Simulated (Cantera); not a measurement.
Input (Python, Cantera) and output of one run.

```python
import numpy as np
import cantera as ct

gas_names = """
    O2 F2
""".split()
cond_names = """
    Li(L) LiF(L) Li2O(s)
""".split()


# ... load() reads the species with a 1 bar reference pressure and builds the phases ...
species = {s.name: s for s in load("nasa_gas.yaml", gas_names) + load("nasa_condensed.yaml", cond_names)}
T = 1775
g = {n: (s.thermo.h(T) - T * s.thermo.s(T)) / (ct.gas_constant * T * np.log(10)) for n, s in species.items()}
valid = cond_names  # the entries whose range holds T


def stable(la, lb):
    # potentials (over RT ln 10) of the two non-metals from log10 p(O2) and log10 p(F2) in bar
    mu = {}
    mu["O"] = (g["O2"] + la) / 2
    mu["F"] = (g["F2"] + lb) / 2
    cost = {}
    for n in valid:
        c = species[n].composition
        cost[n] = (g[n] - sum(c.get(e, 0) * m for e, m in mu.items())) / c["Li"]
    return min(cost, key=cost.get)


results = []
for lb in [1, -0.7, -2.4, -4.1, -5.9, -7.6, -9.3, -11, -12.7, -14.4, -16.1, -17.9, -19.6, -21.3, -23]:
    row = [stable(la, lb) for la in [-18, -17.2, -16.4, -15.5, -14.7, -13.9, -13.1, -12.3, -11.5, -10.6, -9.8, -9, -8.2, -7.4, -6.5, -5.7, -4.9, -4.1, -3.3, -2.5, -1.6, -0.8, 0]]
    results.append(row)
    print(f"{lb:6.1f}  " + " ".join(f"{valid.index(n):x}" for n in row))
print("key: " + ", ".join(f"{i:x} {n}" for i, n in enumerate(valid)))
```

It prints:

```
   1.0  1 1 1 1 1 1 1 1 1 1 1 1 1 1 1 1 1 1 1 1 1 1 1
  -0.7  1 1 1 1 1 1 1 1 1 1 1 1 1 1 1 1 1 1 1 1 1 1 1
  -2.4  1 1 1 1 1 1 1 1 1 1 1 1 1 1 1 1 1 1 1 1 1 1 1
  -4.1  1 1 1 1 1 1 1 1 1 1 1 1 1 1 1 1 1 1 1 1 1 1 1
  -5.9  1 1 1 1 1 1 1 1 1 1 1 1 1 1 1 1 1 1 1 1 1 1 1
  -7.6  1 1 1 1 1 1 1 1 1 1 1 1 1 1 1 1 1 1 1 1 1 1 1
  -9.3  1 1 1 1 1 1 1 1 1 1 1 1 1 1 1 1 1 1 1 1 1 1 1
 -11.0  1 1 1 1 1 1 1 1 1 1 1 1 1 1 1 1 1 1 1 1 1 1 1
 -12.7  1 1 1 1 1 1 1 1 1 1 1 1 1 1 1 1 1 1 1 1 1 1 1
 -14.4  1 1 1 1 1 1 1 1 1 1 1 1 1 1 1 1 1 1 1 1 1 1 1
 -16.1  1 1 1 1 1 1 1 1 1 1 1 1 1 1 1 1 1 1 1 1 1 1 1
 -17.9  1 1 1 1 1 1 1 1 1 1 1 1 1 1 1 1 1 1 1 1 2 2 2
 -19.6  1 1 1 1 1 1 1 1 1 1 1 1 1 1 1 2 2 2 2 2 2 2 2
 -21.3  1 1 1 1 1 1 1 1 1 1 1 2 2 2 2 2 2 2 2 2 2 2 2
 -23.0  1 1 1 1 1 1 1 2 2 2 2 2 2 2 2 2 2 2 2 2 2 2 2
key: 0 Li(L), 1 LiF(L), 2 Li2O(s)
```

Source: NASA polynomial tables (part measured, part estimated), evaluated in Cantera. Not in the tables: the peroxide. Part of the grid cannot be reached: there another gas would pass 10 bar, or a non-metal would condense.
